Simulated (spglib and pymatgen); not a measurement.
Total pair distribution g(r) of the ideal crystal, all pairs weighted alike, broadened by a Gaussian of σ = 0.08 Å:

```
r (Å) | g(r)
      1.6 |  0.00
      1.7 | # 0.12
      1.8 | ######### 0.75
      1.9 | ################### 1.59
      2.0 | ###################### 1.82
      2.1 | ############ 1.04
      2.2 | ###### 0.51
      2.3 | #### 0.32
      2.4 | ###### 0.53
      2.5 | ################# 1.43
      2.6 | ################ 1.38
      2.7 | ################## 1.53
      2.8 | ############################## 2.51
      2.9 | ############################# 2.46
      3.0 | ################ 1.33
      3.1 | ###### 0.46
      3.2 | ### 0.25
      3.3 | #### 0.34
      3.4 | ###### 0.53
      3.5 | ##### 0.45
      3.6 | ##### 0.45
      3.7 | ####### 0.56
      3.8 | ####### 0.58
      3.9 | ############ 0.99
      4.0 | ################### 1.57
      4.1 | ############### 1.22
      4.2 | ########## 0.83
      4.3 | ############ 1.02
      4.4 | ################ 1.34
      4.5 | ############# 1.11
      4.6 | ############# 1.08
      4.7 | #################### 1.69
      4.8 | #################### 1.69
      4.9 | ################### 1.57
      5.0 | ############## 1.17
      5.1 | ######### 0.78
      5.2 | ######## 0.67
      5.3 | ##### 0.43
      5.4 | #### 0.31
      5.5 | ###### 0.52
      5.6 | ########## 0.82
      5.7 | ############# 1.08
      5.8 | ############## 1.17
      5.9 | ############## 1.18
      6.0 | ############ 1.02
```

Which structure gives this pair distribution?
A) Nd3TaO7, Cmcm (No. 63), a = 10.9669 Å, b = 7.5005 Å, c = 7.6752 Å, α = β = γ = 90.00°
B) Ta2Pb2O7, Cmc2₁ (No. 36), a = 3.9760 Å, b = 26.9776 Å, c = 5.8182 Å, α = β = γ = 90.00°
C) ZrPbO3, Pm-3m (No. 221), a = b = c = 4.2089 Å, α = β = γ = 90.00°
D) Ta2NiO6, P4₂/mnm (No. 136), a = b = 4.7301 Å, c = 9.0947 Å, α = β = γ = 90.00°

B, Ta2Pb2O7, Cmc2₁ (No. 36), a = 3.9760 Å, b = 26.9776 Å, c = 5.8182 Å, α = β = γ = 90.00°

Other candidates: ZrPbO3, DFT-relaxed, Materials Project mp-1068577; Ta2NiO6, DFT-relaxed, Materials Project mp-32308; Nd3TaO7, DFT-relaxed, Materials Project mp-1192039.

Coordinates from mp-755663 of the Materials Project (computed, not measured). (spglib and pymatgen; tolerance 0.01 Å.)
